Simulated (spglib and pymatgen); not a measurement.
This cell was written in a non-standard basis with a shifted origin.

```xyz
8
Lattice="1.9053 1.9053 3.9122 0.0000 0.0000 7.8244 3.8106 -3.8106 0.0000" Properties=species:S:1:pos:R:3 pbc="T T T"
Cu     2.3108     1.2955     3.9308
Cu     4.2161    -0.6098     7.8430
Pd     4.2161    -2.5151     5.8869
Pd     4.2161    -2.5151     1.9748
Pd     2.3108    -0.6098     5.8869
Pd     2.3108    -0.6098     1.9748
Pd     2.3108     1.2955     7.8430
Pd     4.2161    -0.6098     3.9308
```

Q: Determine the space group and list the independent atoms.

A: Tetragonal, point group 4/mmm, Pearson symbol tI8; the primitive cell holds 4 atoms. Sites, in one of the equivalent choices of origin:

Space group I4/mmm (No. 139); a = 3.811 Å, b = 3.811 Å, c = 7.824 Å, α = 90.00°, β = 90.00°, γ = 90.00°

```json
[
 {"atom": "Cu", "site": "2a", "symmetry": "4/mmm", "x": "0.0000", "y": "0.0000", "z": "0.0000"},
 {"atom": "Pd", "site": "4d", "symmetry": "-4m2", "x": "0.0000", "y": "0.5000", "z": "0.2500"},
 {"atom": "Pd", "site": "2b", "symmetry": "4/mmm", "x": "0.0000", "y": "0.0000", "z": "0.5000"}
]
```

Coordinates from mp-1184119 of the Materials Project (computed, not measured). Worked out with spglib and pymatgen to 0.01 Å.
